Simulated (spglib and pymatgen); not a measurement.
VPO$_{4}$: a form to analyse

```
CELL_PARAMETERS angstrom
      2.61085    -3.89546     0.00000
      2.61085     3.89546     0.00000
      0.00000     0.00000     6.33946
ATOMIC_POSITIONS crystal
  V  0.50000 0.50000 0.50000
  V  0.50000 0.50000 0.00000
  P  0.14913 0.85087 0.25000
  P  0.85087 0.14913 0.75000
  O  0.78968 0.72164 0.25000
  O  0.21032 0.27836 0.75000
  O  0.72164 0.78968 0.75000
  O  0.27836 0.21032 0.25000
  O  0.25562 0.74438 0.45015
  O  0.74438 0.25562 0.54985
  O  0.74438 0.25562 0.95015
  O  0.25562 0.74438 0.04985
```

Question: Compute the reciprocal basis b1, b2, b3 (a_i·b_j = 2π δ_ij).

Answer: rows in 1/Å:
```
 1.2033  -0.8065   0.0000
 1.2033   0.8065   0.0000
 0.0000   0.0000   0.9911
```

Zone volume 1.924 Å⁻³.

Question: Reduce the Γ-centred 8×8×5 Monkhorst–Pack mesh by symmetry and time reversal: how many points are left?

Answer: 63 of 320.

Structure: Materials Project mp-18835, relaxed with DFT. Worked out with spglib and pymatgen to 0.01 Å.
